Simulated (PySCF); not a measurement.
Gas-phase reaction: AlH3 + 2 Cl + NH3 → AlCl2NH2 + 4 H

Method: PySCF energies plus ideal-gas RRHO corrections (1 bar). † marks an energy on the PBE0/def2-TZVP geometry and frequencies; other levels use their own. MP2 freezes the core. Open shells (unrestricted): Cl (multiplicity 2), H (multiplicity 2); the rest are closed-shell singlets. Spin-orbit splitting is ignored; it lowers the true energy and changes the entropy of Cl. AlH3, AlCl2NH2: computed as isolated molecules; such fragments, hydroxides, amides, oligomers or adducts are transient or little studied in the gas. MP2 isn't extrapolated to the basis-set limit.

M06-2X/def2-TZVP† gives ΔH°(298 K) = 12 kJ.

**Question.** What do MP2/def2-TZVPP†, PBE0/def2-TZVP, r2SCAN/def2-TZVP† give?

**Answer.** MP2/def2-TZVPP†: -23 kJ; PBE0/def2-TZVP: 24 kJ; r2SCAN/def2-TZVP†: 18 kJ. For scale, ΔH°(298 K) is 12 kJ at this level, 40 kJ at ωB97M-V/def2-TZVP†, and runs from -23 to 302 kJ over the 20 levels computed.
